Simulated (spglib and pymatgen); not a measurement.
Space group C2/m (No. 12); a = 16.2838 Å, b = 4.2839 Å, c = 11.9680 Å, α = 90.00°, β = 126.30°, γ = 90.00°

```tsv
atom	site	symmetry	x	y	z
Sr	4i	m	0.2662	0.0000	0.6632
Sr	4i	m	0.3933	0.0000	0.0496
Zn	4i	m	0.0382	0.0000	0.3135
Zn	4i	m	0.4117	0.0000	0.3498
As	4i	m	0.0750	0.0000	0.1252
As	4i	m	0.1504	0.0000	0.7947
As	4i	m	0.3912	0.0000	0.5434
```

Problem. List the strongest reflections for Cu Kα radiation (λ = 1.54184 Å).

Solution. Simulated powder pattern, Cu Kα, λ = 1.54184 Å (kinematic, ideal powder, no thermal factors, no anomalous dispersion; the 30 strongest lines at most, above 1 %, up to 2θ = 90°):

| 2θ (°) | I/Imax (%) | hkl |
|---|---|---|
| 13.49 | 24 | (200) |
| 24.77 | 17 | (-4 0 3) |
| 25.25 | 42 | (111) |
| 25.91 | 16 | (-1 1 2) |
| 26.66 | 58 | (-3 1 1) |
| 27.18 | 26 | (400) |
| 29.18 | 17 | (310) |
| 30.34 | 27 | (-4 0 4) |
| 30.89 | 74 | (-3 1 3) |
| 31.24 | 100 | (112) |
| 34.21 | 78 | (311) |
| 34.64 | 38 | (-5 1 2) |
| 35.51 | 68 | (-6 0 4) |
| 36.34 | 28 | (-6 0 1)+(-5 1 1) |
| 36.67 | 74 | (-3 1 4) |
| 38.74 | 21 | (113) |
| 40.30 | 18 | (510) |
| 41.28 | 20 | (600) |
| 41.45 | 17 | (402) |
| 42.19 | 98 | (020) |
| 43.91 | 74 | (-3 1 5) |
| 44.79 | 30 | (-8 0 4) |
| 45.44 | 42 | (-7 1 2) |
| 46.03 | 17 | (511) |
| 49.77 | 28 | (-2 0 6) |
| 56.30 | 36 | (-6 2 4)+(-8 0 7) |
| 57.64 | 31 | (314) |
| 63.22 | 23 | (-8 2 4)+(-9 1 7) |
| 67.25 | 22 | (-2 2 6) |
| 67.90 | 21 | (910) |

Structure: Materials Project mp-1104042, relaxed with DFT. Analysis: spglib and pymatgen, 0.01 Å.
